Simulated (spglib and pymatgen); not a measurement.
Space group P4/mmm (No. 123); a = b = 4.264 Å, c = 7.915 Å, α = β = γ = 90.00°

```
atom  site  symmetry       x       y       z
----  ----  --------  ------  ------  ------
Ce      1b     4/mmm  0.0000  0.0000  0.5000
Al      4i      2mm.  0.0000  0.5000  0.1706
Si      2h       4mm  0.5000  0.5000  0.3565
Ir      1a     4/mmm  0.0000  0.0000  0.0000
```

All Ce atoms are moved by 0.15 Å along [001], the rest is kept.

Problem. Give the symmetry of the changed crystal and its independent sites.

Solution. Tetragonal, point group 4mm (order 8, from 16), Pearson symbol tP8. Sites in one of the equivalent settings:

Space group P4mm (No. 99); a = b = 4.264 Å, c = 7.915 Å, α = β = γ = 90.00°

```
atom  site  symmetry       x       y       z
----  ----  --------  ------  ------  ------
Ce      1a       4mm  0.0000  0.0000  0.5190
Al      2c      2mm.  0.0000  0.5000  0.8294
Al      2c      2mm.  0.0000  0.5000  0.1706
Si      1b       4mm  0.5000  0.5000  0.6435
Si      1b       4mm  0.5000  0.5000  0.3565
Ir      1a       4mm  0.0000  0.0000  0.0000
```

Structure: Materials Project mp-1078427, relaxed with DFT. (spglib and pymatgen; tolerance 0.01 Å.)
